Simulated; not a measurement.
Input and output of a self-consistent single point for Ru (P-3m1, 2 atoms in the cell) (unnamed code).

Method of the run: PBE (plane waves, PAW; the unnamed code).

The change in words: lattice scaled by 0.98; kpoints.mp_grid.grid: 14 14 8 → 9 9 5; scf.occupations.width: 0.0073 Ry → 0.0037 Ry. Reference geometry:
```xyz
2
Lattice="1.3509 -2.3399 0.0000 1.3509 2.3399 0.0000 0.0000 0.0000 4.2672" Properties=species:S:1:pos:R:3 pbc="T T T"
Ru     1.3509     0.7800     1.1168
Ru     1.3509    -0.7800     3.2004
```

Reference input (self-consistent single point, DFT, PBE, plane waves, default PAW files): basis.ecutwfc = 30.9 Ry; kpoints.mp_grid.grid = 14 14 8; hamiltonian.xc = pbe; hamiltonian.pseudopotentials = {kind: paw} (the program's default PAW files); scf.occupations.method = fermi_dirac; scf.occupations.width = 0.0073 Ry. This run's input differs from it in these lines:

Input for the unnamed code:
```diff
@@ -3,8 +3,8 @@
   lattice:
-    - [1.35093500, -2.33988800, 0.00000000]
-    - [1.35093500, 2.33988800, 0.00000000]
-    - [0.00000000, 0.00000000, 4.26716000]
+    - [1.32391600, -2.29309000, 0.00000000]
+    - [1.32391600, 2.29309000, 0.00000000]
+    - [0.00000000, 0.00000000, 4.18181700]
   atoms:
-    - { symbol: Ru, position_ang: [1.35093500, 0.77996423, 1.11678831] }
-    - { symbol: Ru, position_ang: [1.35093500, -0.77996423, 3.20037000] }
+    - { symbol: Ru, position_ang: [1.32391600, 0.76436486, 1.09445260] }
+    - { symbol: Ru, position_ang: [1.32391600, -0.76436486, 3.13636275] }
 basis:
@@ -12,3 +12,3 @@
 kpoints:
-  mp_grid: { grid: [14, 14, 8] }
+  mp_grid: { grid: [9, 9, 5] }
 hamiltonian:
@@ -17,3 +17,3 @@
 scf:
-  occupations: { method: fermi_dirac, width: 0.0073 Ry }
+  occupations: { method: fermi_dirac, width: 0.0037 Ry }
 output:
```

Output, abridged:

```
SCF iter   1: F=—  HF=-11757.195543 eV  |F-HF|=—  |Δ(HF+E_count)|=         —  Δρ=7.35e-3  dr2=3.29e-3  ethr=1.77e-3  ⟨swp⟩=5.1  Hψ=3957  notcnv=0
all-band conjugate gradients solve this SCF's bands
preconditioner: auto → none
SCF iter   2: F=—  HF=-11757.197061 eV  |F-HF|=—  |Δ(HF+E_count)|=   1.52e-3  Δρ=4.19e-3  dr2=1.04e-3  ethr=1.03e-5  ⟨swp⟩=2.0  Hψ=2188  notcnv=0
SCF iter   3: F=—  HF=-11757.197917 eV  |F-HF|=—  |Δ(HF+E_count)|=   8.56e-4  Δρ=3.20e-4  dr2=1.36e-5  ethr=3.26e-6  ⟨swp⟩=2.0  Hψ=1351  notcnv=0
SCF iter   4: F=—  HF=-11757.197921 eV  |F-HF|=—  |Δ(HF+E_count)|=   4.04e-6  Δρ=1.42e-4  dr2=1.00e-5  ethr=4.26e-8  ⟨swp⟩=2.0  Hψ=1811  notcnv=0
SCF iter   5: F=—  HF=-11757.197919 eV  |F-HF|=—  |Δ(HF+E_count)|=   2.39e-6  Δρ=4.89e-5  dr2=3.80e-7  ethr=3.14e-8  ⟨swp⟩=2.0  Hψ=1406  notcnv=0
SCF iter   6: F=-11757.197919 eV  HF=-11757.197919 eV  |F-HF|=1.42e-9  |Δ(HF+E_count)|=   3.90e-8  Δρ=9.35e-6  dr2=9.44e-9  ethr=3.13e-10  ⟨swp⟩=5.1  Hψ=4054  notcnv=0
SCF 1 converged in 6 iterations: F = -11757.197919 eV  dr2 = 9.44e-9
Free energy (F): -11757.197919 eV
Internal energy: -11757.184257 eV  (E = F + TS)
E sigma→0 (E₀):  -11757.191088 eV
Entropy (-TS):   -0.013661 eV (-6.831 meV/atom)
Fermi energy:    25.630740 eV
--- Forces (eV/Å), atoms counted from 1 ---
  atom   1  Ru    -0.00000000     0.00000000    -0.91941379
  atom   2  Ru     0.00000000    -0.00000000     0.91941379
--- Stress (GPa, compression-positive) ---
       30.133114      -0.000000       0.000000
        0.000000      30.133114       0.000000
        0.000000       0.000000      33.205118
  P = ⅓ Tr σ = 31.1571 GPa (311.571 kbar)
  The stress holds the Pulay correction. Without it, at fixed plane waves, as pw.x and ABINIT print it: P = 31.0609 GPa
```

The run converged in 6 iterations. Against the reference run the free energy rises by 88.1 meV/atom, the pressure goes from 7.41 to 31.16 GPa and the largest force goes from 0.660 to 0.919 eV/Å.

The starting cell has typed, rounded lattice constants, without a prior relaxation at this level. Its lattice was rescaled by up to half a per cent. One atom was moved a little off its site on purpose. For this run, on top of that: lattice scaled by 0.98. Spin polarisation is off. With a pressure of about 31 GPa the cell is away from its equilibrium volume at this level. The unnamed code's pressure includes its estimate of the finite-basis (Pulay) stress.
